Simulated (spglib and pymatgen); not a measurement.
Space group P-4m2 (No. 115); a = 4.566 Å, b = 4.566 Å, c = 10.875 Å, α = 90.00°, β = 90.00°, γ = 90.00°

```
atom  site  symmetry       x       y       z
----  ----  --------  ------  ------  ------
Ba      2g      2mm.  0.0000  0.5000  0.2536
Ga      2g      2mm.  0.5000  0.0000  0.1282
Ga      2g      2mm.  0.5000  0.0000  0.3712
Ga      1d      -4m2  0.0000  0.0000  0.5000
Ga      1a      -4m2  0.0000  0.0000  0.0000
Ga      1c      -4m2  0.5000  0.5000  0.5000
Ag      1b      -4m2  0.5000  0.5000  0.0000
```

Task: List all atoms of the conventional cell.

Result: 10 atoms, in fractional coordinates:

```
atom       x       y       z
----  ------  ------  ------
Ba    0.0000  0.5000  0.2536
Ba    0.5000  0.0000  0.7464
Ga    0.0000  0.5000  0.8718
Ga    0.5000  0.0000  0.1282
Ga    0.0000  0.5000  0.6288
Ga    0.5000  0.0000  0.3712
Ga    0.0000  0.0000  0.5000
Ga    0.0000  0.0000  0.0000
Ga    0.5000  0.5000  0.5000
Ag    0.5000  0.5000  0.0000
```

Structure: Materials Project mp-1228403, relaxed with DFT. By spglib and pymatgen, symprec 0.01 Å.
